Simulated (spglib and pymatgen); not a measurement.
Space group P6₃mc (No. 186); a = 4.6872 Å, b = 4.6872 Å, c = 7.3827 Å, α = 90.00°, β = 90.00°, γ = 120.00°

```csv
atom,site,symmetry,x,y,z
Ho,2a,3m.,0.0000,0.0000,0.2266
Ag,2b,3m.,0.3333,0.6667,0.0438
Sn,2b,3m.,0.3333,0.6667,0.4465
```

Problem. Compute the powder pattern for Fe Kα radiation (λ = 1.93735 Å).

Solution. Simulated powder pattern, Fe Kα, λ = 1.93735 Å (kinematic, ideal powder, no thermal factors, no anomalous dispersion; the 30 strongest lines at most, above 1 %, up to 2θ = 90°):

| 2θ (°) | d (Å) | I/Imax (%) | hkl |
|---|---|---|---|
| 27.61 | 4.059 | 4.5 | (1 0 -1 0) |
| 30.43 | 3.691 | 1.3 | (0002) |
| 31.61 | 3.557 | 11 | (1 0 -1 1) |
| 41.55 | 2.731 | 100 | (1 0 -1 2) |
| 48.83 | 2.344 | 75 | (1 1 -2 0) |
| 54.81 | 2.104 | 17 | (1 0 -1 3) |
| 58.63 | 1.979 | 1.1 | (1 1 -2 2) |
| 59.34 | 1.957 | 2.0 | (2 0 -2 1) |
| 63.31 | 1.846 | 4.4 | (0004) |
| 66.00 | 1.779 | 27 | (2 0 -2 2) |
| 70.42 | 1.680 | 5.8 | (1 0 -1 4) |
| 76.44 | 1.566 | 6.7 | (2 0 -2 3) |
| 80.31 | 1.502 | 1.7 | (2 1 -3 1) |
| 83.83 | 1.450 | 13 | (1 1 -2 4) |
| 86.27 | 1.417 | 28 | (2 1 -3 2) |
| 88.55 | 1.388 | 7.6 | (1 0 -1 5) |

The structure is the DFT-relaxed one (GGA, GGA+U or r2SCAN) of Materials Project entry mp-4311. Worked out with spglib and pymatgen to 0.01 Å.
